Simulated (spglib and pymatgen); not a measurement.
Space group Pbam (No. 55); a = 6.034 Å, b = 11.667 Å, c = 3.655 Å, α = β = γ = 90.00°

```csv
atom,site,symmetry,x,y,z
Sm,4h,..m,0.3753,0.1506,0.5000
Re,4h,..m,0.3696,0.4138,0.5000
B,4g,..m,0.1129,0.0464,0.0000
B,4g,..m,0.1396,0.4680,0.0000
B,4g,..m,0.0242,0.1903,0.0000
B,4g,..m,0.2168,0.3163,0.0000
```

Problem. Decompose the zone-centre vibrations into irreducible representations and say which are IR or Raman active.

Solution. Point group mmm, 24 atoms in the primitive cell, 72 modes. Γ = 12Ag + 12B1g + 6B2g + 6B3g + 6Au + 6B1u + 12B2u + 12B3u. Acoustic: B1u + B2u + B3u. IR active: 5B1u + 11B2u + 11B3u. Raman active: 12Ag + 12B1g + 6B2g + 6B3g. Silent: 6Au. (Labels as in phonopy's character tables, standard setting.)

Problem. Which tensor components does the point group allow?

Solution. 
```
Property                                                                                Value
------------------------  -------------------------------------------------------------------
Point group                                                                               mmm
Centre of inversion                                                                       yes
Chiral (Sohncke) group                                                                     no
Spontaneous polarisation                                                            forbidden
Dielectric tensor                                       3 independent; non-zero ε11, ε22, ε33
Piezoelectric tensor                                                                 all zero
Elastic tensor            9 independent; non-zero C11, C12, C13, C22, C23, C33, C44, C55, C66
```

(Cartesian frame: a along x, b in the xy plane; Voigt indices.)

The structure is the DFT-relaxed one (GGA, GGA+U or r2SCAN) of Materials Project entry mp-1208888. By spglib and pymatgen, symprec 0.01 Å.
